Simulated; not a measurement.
Parameter sweep on BiRhO3 (P1, 5 atoms in the cell)

```xyz
5
Lattice="3.8036 0.0000 0.0000 0.0000 3.8036 0.0000 0.0000 0.0000 3.8036" Properties=species:S:1:pos:R:3 pbc="T T T"
Bi     0.0182    -0.0107     0.0140
Rh     1.8637     1.8549     1.8807
O      0.0329     1.9013     1.9418
O      1.8583     1.9102    -0.0058
O      1.9324     0.0496     1.8747
```

Base run A: r2SCAN, default PAW files made with PBE run with an electronic-structure code, self-consistent single point.

Its settings: basis.ecutwfc = 500 eV; kpoints.mp_grid.grid = 6 6 6; hamiltonian.xc = r2scan; hamiltonian.pseudopotentials = {kind: paw} (the program's default PAW files); scf.occupations.method = fermi_dirac; scf.occupations.width = 0.1 eV.

The starting cell was generated: these elements placed on a structure prototype, without a prior relaxation; it need not be a known phase or ordering of this composition. Its atoms were displaced at random. Spin polarisation is off. In the base run, with a pressure of about 31 GPa the cell is away from its equilibrium volume at this level. In the base run, forces exceed 1 eV/Å. The program's pressure includes its estimate of the finite-basis (Pulay) stress.

A dash stands where there is no value to compare (another energy zero or no entropy term, no result, no spin, no clean gap, or a mesh too coarse for one). 

Run A gave: pressure (GPa) 30.69; largest force (eV/Å) 3.989.

Runs:
- B: basis.ecutwfc: 500 eV → 420 eV; hamiltonian.xc: r2scan → pbesol; hamiltonian.dispersion: default → d3bj [PBEsol-D3BJ]
- C: hamiltonian.dispersion: default → d3bjatm [r2SCAN-D3BJ-ATM]
- D: hamiltonian.dispersion: default → d4 [r2SCAN-D4]

**Question.** What does run C change against A?

**Answer.** The pressure goes from 30.69 to 29.21 GPa and the largest force stays at 3.989 eV/Å.

**Question.** What does run D change against A?

**Answer.** The pressure goes from 30.69 to 28.81 GPa and the largest force moves little (3.989 to 3.983 eV/Å).

**Question.** What does run B change against A?

**Answer.** The pressure goes from 30.69 to 21.84 GPa and the largest force goes from 3.989 to 3.842 eV/Å.

| run | pressure (GPa) | largest force (eV/Å) | dispersion energy (eV/atom) |
|---|---|---|---|
| A | 30.69 | 3.989 | – |
| B | 21.84 | 3.842 | -0.286 |
| C | 29.21 | 3.989 | -0.125 |
| D | 28.81 | 3.983 | -0.149 |

Left out of this page: 1 run of the series unsound by tests on forces, stress, charge or solver warnings.

Keys are those of the program.
